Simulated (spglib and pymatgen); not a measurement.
The cell below is in an arbitrary setting: basis, origin, orientation and order of atoms are not standard.

```yaml
crystal:
  lattice:
    - [3.55497, 0.00000, -40.12676]
    - [1.77748, 3.07869, 0.00000]
    - [0.00000, 0.00000, 40.12676]
  atoms:
    - { symbol: Mo, position: [0.62178, 0.93650, 0.95336] }
    - { symbol: Te, position: [0.95511, 0.26983, 0.61719] }
    - { symbol: Te, position: [0.95511, 0.26983, 0.33189] }
    - { symbol: Te, position: [0.95511, 0.26983, 0.70769] }
    - { symbol: Te, position: [0.62178, 0.93650, 0.18646] }
    - { symbol: Te, position: [0.62178, 0.93650, 0.09596] }
    - { symbol: Te, position: [0.62178, 0.93650, 0.81076] }
    - { symbol: Te, position: [0.95511, 0.26983, 0.24149] }
    - { symbol: Te, position: [0.62178, 0.93650, 0.72026] }
    - { symbol: W, position: [0.95511, 0.26983, 0.47459] }
    - { symbol: W, position: [0.62178, 0.93650, 0.32906] }
    - { symbol: W, position: [0.95511, 0.26983, 0.09879] }
```

**Question.** What is the symmetry of this crystal? Give space group, standard cell and sites.

**Answer.** Trigonal, point group 3m, Pearson symbol hP12; the primitive cell holds 12 atoms. Sites, in one of the equivalent choices of origin:

Space group P3m1 (No. 156); a = b = 3.555 Å, c = 40.127 Å, α = β = 90.00°, γ = 120.00°

| atom | site | symmetry | x | y | z |
|---|---|---|---|---|---|
| Te | 1c | 3m. | 0.6667 | 0.3333 | 0.3270 |
| Te | 1c | 3m. | 0.6667 | 0.3333 | 0.7028 |
| Te | 1a | 3m. | 0.0000 | 0.0000 | 0.0487 |
| Te | 1a | 3m. | 0.0000 | 0.0000 | 0.4244 |
| Te | 1a | 3m. | 0.0000 | 0.0000 | 0.1392 |
| Te | 1a | 3m. | 0.0000 | 0.0000 | 0.5149 |
| Te | 1c | 3m. | 0.6667 | 0.3333 | 0.2366 |
| Te | 1c | 3m. | 0.6667 | 0.3333 | 0.6123 |
| Mo | 1a | 3m. | 0.0000 | 0.0000 | 0.2818 |
| W | 1c | 3m. | 0.6667 | 0.3333 | 0.0939 |
| W | 1c | 3m. | 0.6667 | 0.3333 | 0.4697 |
| W | 1a | 3m. | 0.0000 | 0.0000 | 0.6575 |

Coordinates from mp-1028576 of the Materials Project (computed, not measured). (spglib and pymatgen; tolerance 0.01 Å.)
